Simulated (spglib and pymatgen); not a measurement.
This cell was written in a non-standard basis with a shifted origin.

```
CsLiMnS2
1.0
    0.13974    -3.51015    -2.23515
    7.57058     1.52506    -5.79983
    4.22105    -3.83113    -1.47591
Cs Li Mn S
1 1 1 2
Cartesian
  4.16186  -3.55066  -2.03974
  4.78136   0.08522  -3.83273
  6.89189  -1.83035  -4.57068
  9.32366  -4.81517  -7.48752
  6.71038  -4.27124  -4.62695
```

### Question
What is the symmetry of this crystal? Give space group, standard cell and sites.

### Answer
Tetragonal, point group -42m, Pearson symbol tI10; the primitive cell holds 5 atoms. Sites, in one of the equivalent choices of origin:

Space group I-4m2 (No. 119); a = b = 4.1637 Å, c = 14.1331 Å, α = β = γ = 90.00°

| atom | site | symmetry | x | y | z |
|---|---|---|---|---|---|
| Cs | 2a | -4m2 | 0.0000 | 0.0000 | 0.0000 |
| Li | 2d | -4m2 | 0.5000 | 0.0000 | 0.2500 |
| Mn | 2c | -4m2 | 0.0000 | 0.5000 | 0.2500 |
| S | 4e | 2mm. | 0.0000 | 0.0000 | 0.3412 |

The structure is the DFT-relaxed one (GGA, GGA+U or r2SCAN) of Materials Project entry mp-1225894. Analysis: spglib and pymatgen, 0.01 Å.
